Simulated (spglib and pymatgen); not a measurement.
```yaml
crystal:
  lattice:
    - [3.68139, 0.00000, 0.00000]
    - [0.00000, 5.18939, 0.00000]
    - [-3.53063, 0.00000, 4.62081]
  atoms:
    - { symbol: Ag, position: [0.00000, 0.50000, 0.50000] }
    - { symbol: Ag, position: [0.00000, 0.00000, 0.00000] }
    - { symbol: F, position: [0.76615, 0.20661, 0.19731] }
    - { symbol: F, position: [0.23385, 0.79339, 0.80269] }
    - { symbol: F, position: [0.23385, 0.70661, 0.30269] }
    - { symbol: F, position: [0.76615, 0.29339, 0.69731] }
```

Problem. Give it as an XYZ file.

Solution. 
```xyz
6
Lattice="3.6814 0.0000 0.0000 0.0000 5.1894 0.0000 -3.5306 0.0000 4.6208" Properties=species:S:1:pos:R:3 pbc="T T T"
Ag    -1.7653     2.5947     2.3104
Ag     0.0000     0.0000     0.0000
F      2.1239     1.0722     0.9117
F     -1.9731     4.1172     3.7091
F     -0.2078     3.6669     1.3987
F      0.3586     1.5225     3.2221
```

The structure is the DFT-relaxed one (GGA, GGA+U or r2SCAN) of Materials Project entry mp-7715. Worked out with spglib and pymatgen to 0.01 Å.
